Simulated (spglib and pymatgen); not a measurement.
This cell was written in a non-standard basis with a shifted origin.

```
Ce(Sb3Os)4
1.0
    4.91123     3.11822    -5.64440
    7.03818    -4.56049    -4.15569
   -7.65380     0.21642    -2.65995
Ce Os Sb
1 4 12
Direct
  0.87509   0.65972   0.37723
  0.37509   0.65972   0.37723
  0.37509   0.15972   0.37723
  0.87509   0.15972   0.87723
  0.87509   0.65972   0.87723
  0.53570   0.81684   0.03784
  0.53570   0.50260   0.03784
  0.03221   0.16321   0.22011
  0.71797   0.15623   0.53435
  0.21448   0.50260   0.71662
  0.71797   0.47745   0.53435
  0.37160   0.32033   0.19496
  0.69282   0.99911   0.87374
  0.21448   0.81684   0.71662
  0.03221   0.84199   0.22011
  0.37858   0.99911   0.55950
  0.05736   0.32033   0.88072
```

Task: Find the space group, the conventional cell and the occupied Wyckoff positions.

Result: Cubic, point group m-3, Pearson symbol cI34; the primitive cell holds 17 atoms. Sites, in one of the equivalent choices of origin:

Space group Im-3 (No. 204); a = b = c = 9.360 Å, α = β = γ = 90.00°

```csv
atom,site,symmetry,x,y,z
Ce,2a,m-3.,0.0000,0.0000,0.0000
Sb,24g,m..,0.0000,0.3394,0.1571
Os,8c,.-3.,0.2500,0.2500,0.2500
```

Structure: Materials Project mp-1105726, relaxed with DFT. Analysis: spglib and pymatgen, 0.01 Å.
